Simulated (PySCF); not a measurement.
Gas-phase reaction: 3 H2SiO = Si2H5 + SiO2 + OH

Method: PySCF energies plus ideal-gas RRHO corrections (1 bar). † marks an energy on the PBE0/def2-TZVP geometry and frequencies; other levels use their own. MP2 freezes the core. 6-31G* has spherical d functions here. Open shells (unrestricted): Si2H5 (multiplicity 2), OH (multiplicity 2); the rest are closed-shell singlets. Spin-orbit splitting is ignored; it lowers the true energy and changes the entropy of OH. B3LYP is the form with VWN-RPA correlation. H2SiO, Si2H5: computed as isolated molecules; such fragments, hydroxides, amides, oligomers or adducts are transient or little studied in the gas. MP2 isn't extrapolated to the basis-set limit.

```tsv
level	ΔH°(298 K), kJ
B3LYP/6-31G*	276
B3LYP/def2-TZVP†	?
M06-2X/def2-TZVP†	?
MP2/def2-SVP†	268
MP2/def2-TZVPP†	?
PBE0/def2-SVP†	217
```

Task: Some entries are withheld; supply them.

Result: 
- B3LYP/def2-TZVP†, ΔH°(298 K), kJ: 283
- M06-2X/def2-TZVP†, ΔH°(298 K), kJ: 278
- MP2/def2-TZVPP†, ΔH°(298 K), kJ: 308
